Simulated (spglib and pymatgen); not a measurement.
Space group P-1 (No. 2); a = 5.2749 Å, b = 8.2790 Å, c = 8.3882 Å, α = 89.00°, β = 79.79°, γ = 87.24°

| atom | site | symmetry | x | y | z |
|---|---|---|---|---|---|
| K | 2i | 1 | 0.2787 | 0.1761 | 0.8845 |
| In | 2i | 1 | 0.7215 | 0.3063 | 0.2035 |
| B | 2i | 1 | 0.1022 | 0.7672 | 0.4396 |
| H | 2i | 1 | 0.4027 | 0.6174 | 0.4705 |
| P | 2i | 1 | 0.2171 | 0.5626 | 0.1892 |
| P | 2i | 1 | 0.1949 | 0.0736 | 0.3007 |
| O | 2i | 1 | 0.2795 | 0.6834 | 0.0496 |
| O | 2i | 1 | 0.2741 | 0.6856 | 0.5393 |
| O | 2i | 1 | 0.9703 | 0.0873 | 0.2090 |
| O | 2i | 1 | 0.4426 | 0.1286 | 0.1998 |
| O | 2i | 1 | 0.0847 | 0.4171 | 0.1432 |
| O | 2i | 1 | 0.1337 | 0.1709 | 0.4602 |
| O | 2i | 1 | 0.0271 | 0.6526 | 0.3275 |
| O | 2i | 1 | 0.2516 | 0.8951 | 0.3450 |
| O | 2i | 1 | 0.4653 | 0.5156 | 0.2556 |

**Question.** Decompose the zone-centre vibrations into irreducible representations and say which are IR or Raman active.

**Answer.** Point group -1, 30 atoms in the primitive cell, 90 modes. Γ = 45Ag + 45Au. Acoustic: 3Au. IR active: 42Au. Raman active: 45Ag. Silent: none. (Labels as in phonopy's character tables, standard setting.)

The structure is the DFT-relaxed one (GGA, GGA+U or r2SCAN) of Materials Project entry mp-1193408. Analysis: spglib and pymatgen, 0.01 Å.
